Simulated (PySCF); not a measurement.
Stepwise substitution at one centre (Al SiH3-H). Isolated molecules, 0 K electronic values unless said otherwise. Strings in code marks are SMILES.

Level of theory: PBE-D3(BJ)/def2-TZVP in PySCF 2.14.0. All candidates: neutral, multiplicity 1. Excitations are Tamm–Dancoff values on a coarser integration grid. The basis has no diffuse functions, so Rydberg states are missing or too high.

| Quantity | Result |
|---|---|
| LUMO | -3.16 eV |
| T1 excitation (TDA) | 2.79 eV |
| dipole moment | 0.25 D |

**Question.** Which member has these values?
(A) `[SiH3][AlH][SiH3]`
(B) `[AlH2][SiH3]`
(C) `[SiH3][Al]([SiH3])[SiH3]`

**Answer.** A, `[SiH3][AlH][SiH3]`. The others give `[SiH3][Al]([SiH3])[SiH3]`: -3.36 eV, 2.65 eV, 0.08 D; `[AlH2][SiH3]`: -2.89 eV, 3.27 eV, 0.23 D
